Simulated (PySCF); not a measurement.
Gas-phase reaction: 3 MoOF₄ = 2 MoF₆ + MoO₃

Energies from PySCF (xtb for GFN2), thermal terms from the rigid-rotor harmonic-oscillator model, ideal gas at 1 bar. S°(298 K) at PBE0/def2-TZVP differs from the NASA 1993 table for MoO₃ (+7 J/mol/K); whether the harmonic model or the table's entry is off was not settled. † marks an energy on the PBE0/def2-TZVP geometry and frequencies; other levels use their own. All species are closed-shell singlets. Mo: scalar-relativistic def2 core potential, no spin-orbit coupling. The harmonic model lacks anharmonicity and excited electronic states, which grow with temperature; levels with a mode under 35 cm⁻¹ are left out. Strong static correlation: MoO₃. Soft modes under 120 cm⁻¹ make the harmonic entropy rough for MoOF₄, MoF₆.

```csv
level,"ΔE electronic, kJ","ΔH°(298 K), kJ","ΔS°(298 K), J/K","ΔG°(1600 K), kJ"
BLYP/def2-TZVP†,398,396,-23,431
GFN2-xTB,248,248,-42,317
PBE/def2-SVP,386,385,-27,427
LDA/def2-TZVP†,383,381,-23,416
ωB97X-V/def2-TZVP†,466,464,-23,499
```
ΔH° is lowest at GFN2-xTB and highest at ωB97X-V/def2-TZVP†. No reference value is set beside these.
